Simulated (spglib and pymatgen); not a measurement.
Here is the system:

```
CELL_PARAMETERS angstrom
      6.90184     0.00000     0.00000
     -1.92202     7.42681     0.00000
     -2.28803    -1.70574     9.18211
ATOMIC_POSITIONS crystal
  Nd 0.75030 0.94350 0.12050
  Nd 0.24970 0.05650 0.87950
  Nd 0.77900 0.46800 0.09500
  Nd 0.22100 0.53200 0.90500
  As 0.82380 0.22720 0.44100
  As 0.17620 0.77280 0.55900
  As 0.32100 0.23880 0.57890
  As 0.67900 0.76120 0.42110
  As 0.69250 0.64940 0.79220
  As 0.30750 0.35060 0.20780
  As 0.25080 0.92200 0.21520
  As 0.74920 0.07800 0.78480
  O  0.86220 0.89580 0.85460
  O  0.13780 0.10420 0.14540
  O  0.12680 0.45660 0.12860
  O  0.87320 0.54340 0.87140
  O  0.63250 0.66500 0.24030
  O  0.36750 0.33500 0.75970
  O  0.65770 0.13070 0.93830
  O  0.34230 0.86930 0.06170
  O  0.10360 0.31650 0.49220
  O  0.89640 0.68350 0.50780
  O  0.99890 0.22330 0.82590
  O  0.00110 0.77670 0.17410
  O  0.59180 0.66690 0.94650
  O  0.40820 0.33310 0.05350
  O  0.81670 0.98550 0.38840
  O  0.18330 0.01450 0.61160
  O  0.22620 0.75000 0.74130
  O  0.77380 0.25000 0.25870
```

Problem. Find the space group, the conventional cell and the occupied Wyckoff positions.

Solution. Triclinic, point group -1, Pearson symbol aP30; the primitive cell holds 30 atoms. Sites, in one of the equivalent choices of origin:

Space group P-1 (No. 2); a = 6.9018 Å, b = 7.6715 Å, c = 9.6154 Å, α = 96.44°, β = 103.77°, γ = 104.51°

| atom | site | symmetry | x | y | z |
|---|---|---|---|---|---|
| Nd | 2i | 1 | 0.2497 | 0.0565 | 0.8795 |
| Nd | 2i | 1 | 0.7790 | 0.4680 | 0.0950 |
| As | 2i | 1 | 0.8238 | 0.2272 | 0.4410 |
| As | 2i | 1 | 0.3210 | 0.2388 | 0.5789 |
| As | 2i | 1 | 0.3075 | 0.3506 | 0.2078 |
| As | 2i | 1 | 0.2508 | 0.9220 | 0.2152 |
| O | 2i | 1 | 0.1378 | 0.1042 | 0.1454 |
| O | 2i | 1 | 0.1268 | 0.4566 | 0.1286 |
| O | 2i | 1 | 0.3675 | 0.3350 | 0.7597 |
| O | 2i | 1 | 0.3423 | 0.8693 | 0.0617 |
| O | 2i | 1 | 0.1036 | 0.3165 | 0.4922 |
| O | 2i | 1 | 0.0011 | 0.7767 | 0.1741 |
| O | 2i | 1 | 0.4082 | 0.3331 | 0.0535 |
| O | 2i | 1 | 0.1833 | 0.0145 | 0.6116 |
| O | 2i | 1 | 0.7738 | 0.2500 | 0.2587 |

The structure is the DFT-relaxed one (GGA, GGA+U or r2SCAN) of Materials Project entry mp-555063. Analysis: spglib and pymatgen, 0.01 Å.
